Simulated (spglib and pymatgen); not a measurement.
ZnFe3C in Pm-3m

Space group Pm-3m (No. 221); a = 3.773 Å, b = 3.773 Å, c = 3.773 Å, α = 90.00°, β = 90.00°, γ = 90.00°

```csv
atom,site,symmetry,x,y,z
Zn,1a,m-3m,0.0000,0.0000,0.0000
Fe,3c,4/mm.m,0.0000,0.5000,0.5000
C,1b,m-3m,0.5000,0.5000,0.5000
```

The cell is strained by +3 % along [110]; perpendicular directions and fractional coordinates are kept.

Question: What space group results, and how do the sites split?

Answer: Orthorhombic, point group mmm (order 8, from 48), Pearson symbol oS10. Sites in one of the equivalent settings:

Space group Cmmm (No. 65); a = 5.336 Å, b = 5.496 Å, c = 3.773 Å, α = β = γ = 90.00°

| atom | site | symmetry | x | y | z |
|---|---|---|---|---|---|
| Zn | 2a | mmm | 0.0000 | 0.0000 | 0.0000 |
| Fe | 4f | ..2/m | 0.2500 | 0.2500 | 0.5000 |
| Fe | 2b | mmm | 0.0000 | 0.5000 | 0.0000 |
| C | 2c | mmm | 0.0000 | 0.5000 | 0.5000 |

Coordinates from mp-10266 of the Materials Project (computed, not measured). (spglib and pymatgen; tolerance 0.01 Å.)
